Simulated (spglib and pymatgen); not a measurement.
K11Cd2Sb5 in P-1

Space group P-1 (No. 2); a = 9.971 Å, b = 12.058 Å, c = 12.891 Å, α = 103.56°, β = 97.18°, γ = 107.60°

```csv
atom,site,symmetry,x,y,z
K,2i,1,0.1420,0.4258,0.0371
K,2i,1,0.6952,0.1060,0.2237
K,2i,1,0.6334,0.1662,0.5308
K,2i,1,0.3651,0.3261,0.4396
K,2i,1,0.2034,0.5577,0.5711
K,2i,1,0.0502,0.7062,0.2694
K,2i,1,0.2027,0.0789,0.5704
K,2i,1,0.1238,0.9050,0.0169
K,2i,1,0.4135,0.7729,0.1360
K,2i,1,0.3926,0.2476,0.1407
K,2i,1,0.6501,0.5880,0.2097
Cd,2i,1,0.0537,0.0414,0.2814
Cd,2i,1,0.0538,0.3757,0.2850
Sb,2i,1,0.0014,0.7652,0.5552
Sb,2i,1,0.3388,0.5438,0.3079
Sb,2i,1,0.3368,0.0267,0.3002
Sb,2i,1,0.1920,0.1476,0.8655
Sb,2i,1,0.8104,0.3688,0.1349
```

### Question
List all atoms of the conventional cell.

### Answer
36 atoms, in fractional coordinates:

```csv
atom,x,y,z
K,0.1420,0.4258,0.0371
K,0.8580,0.5742,0.9629
K,0.3048,0.8940,0.7763
K,0.6952,0.1060,0.2237
K,0.3666,0.8338,0.4692
K,0.6334,0.1662,0.5308
K,0.3651,0.3261,0.4396
K,0.6349,0.6739,0.5604
K,0.2034,0.5577,0.5711
K,0.7966,0.4423,0.4289
K,0.0502,0.7062,0.2694
K,0.9498,0.2938,0.7306
K,0.2027,0.0789,0.5704
K,0.7973,0.9211,0.4296
K,0.1238,0.9050,0.0169
K,0.8762,0.0950,0.9831
K,0.4135,0.7729,0.1360
K,0.5865,0.2271,0.8640
K,0.3926,0.2476,0.1407
K,0.6074,0.7524,0.8593
K,0.3499,0.4120,0.7903
K,0.6501,0.5880,0.2097
Cd,0.0537,0.0414,0.2814
Cd,0.9463,0.9586,0.7186
Cd,0.0538,0.3757,0.2850
Cd,0.9462,0.6243,0.7150
Sb,0.0014,0.7652,0.5552
Sb,0.9986,0.2348,0.4448
Sb,0.3388,0.5438,0.3079
Sb,0.6612,0.4562,0.6921
Sb,0.3368,0.0267,0.3002
Sb,0.6632,0.9733,0.6998
Sb,0.1920,0.1476,0.8655
Sb,0.8080,0.8524,0.1345
Sb,0.1896,0.6312,0.8651
Sb,0.8104,0.3688,0.1349
```

The structure is the DFT-relaxed one (GGA, GGA+U or r2SCAN) of Materials Project entry mp-1194660. (spglib and pymatgen; tolerance 0.01 Å.)
